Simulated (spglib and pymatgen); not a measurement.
Space group P6/mmm (No. 191); a = b = 5.001 Å, c = 6.829 Å, α = β = 90.00°, γ = 120.00°

```tsv
atom	site	symmetry	x	y	z
Tb	1a	6/mmm	0.0000	0.0000	0.0000
Tb	1b	6/mmm	0.0000	0.0000	0.5000
Co	2c	-6m2	0.3333	0.6667	0.0000
Co	6i	2mm	0.5000	0.5000	0.2880
B	2d	-6m2	0.3333	0.6667	0.5000
```

**Question.** Describe the stacking of atomic layers parallel to (001) and the surface mesh of an ideal cut.

**Answer.** Surface mesh 5.001 Å × 5.001 Å, angle 120.0°, area 21.66 Å². The stacking repeats (up to a lateral shift) every 6.829 Å. Layers (atoms within 0.1 Å grouped), per mesh:

```tsv
layer	height (Å)	atoms	gap to next (Å)
1	0.00	Co3	1.45
2	1.45	B2 Tb	1.45
3	2.90	Co3	1.97
4	4.86	Co2 Tb	1.97
```

The structure is the DFT-relaxed one (GGA, GGA+U or r2SCAN) of Materials Project entry mp-1102265. (spglib and pymatgen; tolerance 0.01 Å.)
